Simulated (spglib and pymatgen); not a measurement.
**Y2NiB10 in Pbam**

Space group Pbam (No. 55); a = 5.5369 Å, b = 11.0592 Å, c = 4.1415 Å, α = β = γ = 90.00°

```csv
atom,site,symmetry,x,y,z
Y,4h,..m,0.1852,0.3626,0.5000
Ni,2a,..2/m,0.0000,0.0000,0.0000
B,4g,..m,0.3734,0.0409,0.0000
B,4g,..m,0.3391,0.1986,0.0000
B,4g,..m,0.0274,0.1859,0.0000
B,8i,1,0.1997,0.1143,0.3013
```

Q: Expand the sites to the full conventional cell.

A: 26 atoms, in fractional coordinates:

```json
[
 {"atom": "Y", "x": "0.1852", "y": "0.3626", "z": "0.5000"},
 {"atom": "Y", "x": "0.3148", "y": "0.8626", "z": "0.5000"},
 {"atom": "Y", "x": "0.6852", "y": "0.1374", "z": "0.5000"},
 {"atom": "Y", "x": "0.8148", "y": "0.6374", "z": "0.5000"},
 {"atom": "Ni", "x": "0.0000", "y": "0.0000", "z": "0.0000"},
 {"atom": "Ni", "x": "0.5000", "y": "0.5000", "z": "0.0000"},
 {"atom": "B", "x": "0.1266", "y": "0.5409", "z": "0.0000"},
 {"atom": "B", "x": "0.3734", "y": "0.0409", "z": "0.0000"},
 {"atom": "B", "x": "0.6266", "y": "0.9591", "z": "0.0000"},
 {"atom": "B", "x": "0.8734", "y": "0.4591", "z": "0.0000"},
 {"atom": "B", "x": "0.1609", "y": "0.6986", "z": "0.0000"},
 {"atom": "B", "x": "0.3391", "y": "0.1986", "z": "0.0000"},
 {"atom": "B", "x": "0.6609", "y": "0.8014", "z": "0.0000"},
 {"atom": "B", "x": "0.8391", "y": "0.3014", "z": "0.0000"},
 {"atom": "B", "x": "0.0274", "y": "0.1859", "z": "0.0000"},
 {"atom": "B", "x": "0.4726", "y": "0.6859", "z": "0.0000"},
 {"atom": "B", "x": "0.5274", "y": "0.3141", "z": "0.0000"},
 {"atom": "B", "x": "0.9726", "y": "0.8141", "z": "0.0000"},
 {"atom": "B", "x": "0.1997", "y": "0.1143", "z": "0.3013"},
 {"atom": "B", "x": "0.1997", "y": "0.1143", "z": "0.6987"},
 {"atom": "B", "x": "0.3003", "y": "0.6143", "z": "0.3013"},
 {"atom": "B", "x": "0.3003", "y": "0.6143", "z": "0.6987"},
 {"atom": "B", "x": "0.6997", "y": "0.3857", "z": "0.3013"},
 {"atom": "B", "x": "0.6997", "y": "0.3857", "z": "0.6987"},
 {"atom": "B", "x": "0.8003", "y": "0.8857", "z": "0.3013"},
 {"atom": "B", "x": "0.8003", "y": "0.8857", "z": "0.6987"}
]
```

Coordinates from mp-1207701 of the Materials Project (computed, not measured). (spglib and pymatgen; tolerance 0.01 Å.)
